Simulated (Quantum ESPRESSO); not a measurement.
pw.x input (Quantum ESPRESSO 7.5; PBE, PseudoDojo stringent norm-conserving files, scalar-relativistic):

```
&CONTROL
  calculation = 'scf'
  pseudo_dir = './pseudo'
  outdir = './out'
  tprnfor = .true.
  tstress = .true.
/
&SYSTEM
  ibrav = 0
  nat = 4
  ntyp = 4
  ecutwfc = 124.0
  ecutrho = 496.0
  occupations = 'smearing'
  smearing = 'fd'
  degauss = 0.002
  nbnd = 32
/
&ELECTRONS
  conv_thr = 4e-10
/
ATOMIC_SPECIES
H 1.0080 H.upf
Ga 69.7230 Ga.upf
Ge 72.6300 Ge.upf
Sr 87.6200 Sr.upf
CELL_PARAMETERS angstrom
  4.201809565058   0.000000000000   0.000000000000
 -2.100904782529   3.638873825205   0.000000000000
  0.000000000000   0.000000000000   4.847614413000
ATOMIC_POSITIONS crystal
H   0.666666667000   0.333333333000   0.915508973500
Ga   0.666666667000   0.333333333000   0.555816201100
Ge   0.000000000333   0.000000000000   0.435867749600
Sr   0.333333333667   0.666666666333   0.998417075800
K_POINTS automatic
9 9 6 0 0 0
```

End of the output:

```

[...]
     the Fermi energy is    10.5624 ev
!    total energy              =   -1125.71079278 Ry
     estimated scf accuracy    <          7.0E-11 Ry
     smearing contrib. (-TS)   =      -0.00000005 Ry
     internal energy E=F+TS    =   -1125.71079273 Ry
     The total energy is F=E-TS. E is the sum of the following terms:
     one-electron contribution =   -1035.34804299 Ry
     hartree contribution      =     514.83048891 Ry
     xc contribution           =    -124.36802521 Ry
     ewald contribution        =    -480.82521344 Ry
     convergence has been achieved in   9 iterations
     Forces acting on atoms (cartesian axes, Ry/au):
     atom    1 type  1   force =     0.00000000    0.00000000    0.00071092
     atom    2 type  2   force =     0.00000000   -0.00000000    0.00025876
     atom    3 type  3   force =     0.00000000    0.00000000   -0.00098025
     atom    4 type  4   force =     0.00000000    0.00000000    0.00001057
     Total force =     0.001238     Total SCF correction =     0.000039
     Computing stress (Cartesian axis) and pressure
          total   stress  (Ry/bohr**3)                   (kbar)     P=       28.87
   0.00019615  -0.00000000   0.00000000           28.85       -0.00        0.00
  -0.00000000   0.00019615   0.00000000           -0.00       28.85        0.00
   0.00000000   0.00000000   0.00019642            0.00        0.00       28.90
```
In a gapped system the printed Fermi energy is only some level inside the gap.

Spin-orbit coupling is not included.

Geometry relaxed with PBEsol.
